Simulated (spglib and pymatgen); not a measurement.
This cell was written in a non-standard basis with a shifted origin.

```
CELL_PARAMETERS angstrom
      0.00000     0.00000     5.13399
     10.17905    10.17905    -5.13399
      0.00000    10.17905     5.13399
ATOMIC_POSITIONS crystal
  Nb 0.07741 0.06318 0.25095
  Nb 0.55853 0.26352 0.21444
  Nb 0.73570 0.14728 0.43538
  Nb 0.32355 0.83700 0.02290
  Nb 0.60972 0.24123 0.64096
  Nb 0.17508 0.95324 0.80196
  Nb 0.82837 0.46399 0.60792
  Nb 0.35919 0.90506 0.27679
  Nb 0.68420 0.64728 0.43538
  Nb 0.50009 0.69546 0.96055
  Nb 0.58692 0.74123 0.64096
  Nb 0.96583 0.19546 0.96055
  Nb 0.87987 0.96399 0.60792
  Nb 0.27236 0.85929 0.59638
  Nb 0.30075 0.33700 0.02290
  Nb 0.24956 0.35929 0.59638
  Nb 0.89345 0.40506 0.27679
  Nb 0.31613 0.03734 0.98639
  Nb 0.12358 0.45324 0.80196
  Nb 0.54315 0.56318 0.25095
  Nb 0.03091 0.13653 0.62942
  Nb 0.53573 0.76352 0.21444
  Nb 0.78187 0.53734 0.98639
  Nb 0.97941 0.63653 0.62942
  P  0.26238 0.34333 0.35028
  P  0.00079 0.57494 0.30092
  P  0.31593 0.52558 0.93642
  P  0.59690 0.25719 0.88706
  P  0.71982 0.84333 0.35028
  P  0.54335 0.07494 0.30092
  P  0.85849 0.02558 0.93642
  P  0.13946 0.75719 0.88706
```

Q: What is the symmetry of this crystal? Give space group, standard cell and sites.

A: Tetragonal, point group 4/m, Pearson symbol tP32; the primitive cell holds 32 atoms. Sites, in one of the equivalent choices of origin:

Space group P4₂/n, origin choice 1 (No. 86); a = b = 10.1791 Å, c = 5.1340 Å, α = β = γ = 90.00°

```json
[
 {"atom": "Nb", "site": "8g", "symmetry": "1", "x": "0.5863", "y": "0.0970", "z": "0.0258"},
 {"atom": "Nb", "site": "8g", "symmetry": "1", "x": "0.0129", "y": "0.1452", "z": "0.7329"},
 {"atom": "Nb", "site": "8g", "symmetry": "1", "x": "0.2867", "y": "0.1910", "z": "0.0114"},
 {"atom": "P", "site": "8g", "symmetry": "1", "x": "0.0247", "y": "0.2069", "z": "0.2287"}
]
```

Structure: Materials Project mp-505528, relaxed with DFT. (spglib and pymatgen; tolerance 0.01 Å.)
